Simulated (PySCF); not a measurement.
Gas-phase reaction: GaCl₃ + H ⇌ GaH + 3 Cl

Computed with PySCF and rigid-rotor harmonic-oscillator thermochemistry at 1 bar. † marks an energy on the PBE0/def2-TZVP geometry and frequencies; other levels use their own. MP2 freezes the core. 6-31G* has spherical d functions here. Open shells (unrestricted): H (multiplicity 2), Cl (multiplicity 2); the rest are closed-shell singlets. Spin-orbit splitting is ignored; it lowers the true energy and changes the entropy of Cl. B3LYP is the form with VWN-RPA correlation. Ga: all electrons, no relativistic terms. GaH: computed as isolated molecules; such fragments, hydroxides, amides, oligomers or adducts are transient or little studied in the gas. MP2 isn't extrapolated to the basis-set limit.

MP2/def2-SVP† gives ΔH°(298 K) = 828 kJ.

### Question
What do HF/6-31G*, B3LYP/def2-TZVP†, B3LYP/6-31G* give?

### Answer
HF/6-31G*: 597 kJ; B3LYP/def2-TZVP†: 746 kJ; B3LYP/6-31G*: 717 kJ. For scale, ΔH°(298 K) is 828 kJ at this level, 816 kJ at ωB97M-V/def2-TZVP†, and runs from 597 to 954 kJ over the 20 levels computed.
